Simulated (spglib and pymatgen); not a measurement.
An unreduced description of a crystal follows.

```yaml
crystal:
  lattice:
    - [3.37535, -3.39474, -13.11534]
    - [1.58852, 6.42408, 13.60873]
    - [-0.21038, 0.95449, 14.56150]
  atoms:
    - { symbol: Ge, position: [0.09154, 0.77239, 0.93628] }
    - { symbol: Ge, position: [0.01685, 0.20421, 0.22037] }
    - { symbol: Ge, position: [0.35552, 0.30035, 0.17230] }
    - { symbol: Ge, position: [0.84901, 0.86853, 0.88821] }
    - { symbol: Ge, position: [0.77432, 0.30035, 0.17230] }
    - { symbol: Ge, position: [0.51034, 0.77239, 0.93628] }
    - { symbol: Ru, position: [0.06529, 0.96415, 0.34040] }
    - { symbol: Ru, position: [0.13751, 0.10859, 0.76818] }
    - { symbol: Ru, position: [0.80057, 0.10859, 0.76818] }
    - { symbol: Ru, position: [0.72835, 0.96415, 0.34040] }
    - { symbol: Tb, position: [0.46645, 0.37793, 0.63351] }
    - { symbol: Tb, position: [0.32899, 0.82849, 0.90823] }
    - { symbol: Tb, position: [0.74097, 0.37793, 0.63351] }
    - { symbol: Tb, position: [0.39941, 0.69481, 0.47507] }
    - { symbol: Tb, position: [0.53687, 0.24425, 0.20035] }
    - { symbol: Tb, position: [0.12489, 0.69481, 0.47507] }
```

Q: Find the space group, the conventional cell and the occupied Wyckoff positions.

A: Orthorhombic, point group mmm, Pearson symbol oS32; the primitive cell holds 16 atoms. Sites, in one of the equivalent choices of origin:

Space group Cmcm (No. 63); a = 4.2501 Å, b = 10.8710 Å, c = 13.9617 Å, α = β = γ = 90.00°

```
atom  site  symmetry       x       y       z
----  ----  --------  ------  ------  ------
Tb      8f       m..  0.0000  0.0792  0.6127
Tb      4c       m2m  0.0000  0.6461  0.2500
Ge      8f       m..  0.0000  0.6180  0.0406
Ge      4c       m2m  0.0000  0.3339  0.2500
Ru      8f       m..  0.0000  0.2139  0.0815
```

Coordinates from mp-1188258 of the Materials Project (computed, not measured). (spglib and pymatgen; tolerance 0.01 Å.)
